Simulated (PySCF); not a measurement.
Job for PySCF: R-MP2/6-31G* on C5H5Cl (SMILES C#C/C=C(/C)Cl).

```python
from pyscf import gto, scf, dft, mp
from pyscf.data.elements import chemcore

mol = gto.M(
    atom='''
    C     2.97137670    0.64233804   -0.01924062
    C     1.86718033    0.17618543   -0.12000738
    C     0.59025986   -0.41348199   -0.24201271
    C    -0.58293075    0.23063521   -0.22512768
    C    -1.91588418   -0.42169529   -0.35656437
    Cl   -0.64136119    1.96008556   -0.03961542
    H     3.94044780    1.06728266    0.07094782
    H     0.55632238   -1.49151577   -0.36081259
    H    -2.45215056   -0.03013211   -1.22371232
    H    -1.80186037   -1.49963111   -0.46862718
    H    -2.53140002   -0.22007062    0.52282967
    ''',
    basis='6-31g*',
    cart=True,
    charge=0, spin=0, verbose=3, max_memory=1800)
mf = scf.RHF(mol)
mf.conv_tol = 1e-8
mf.max_cycle = 100
mf.kernel()
if not mf.converged:
    mf = mf.newton().run(mf.mo_coeff, mf.mo_occ)
pt = mp.MP2(mf, frozen=chemcore(mol)).run()
```

Q: Give the final energy of this run.

A: -652.4109 hartree.
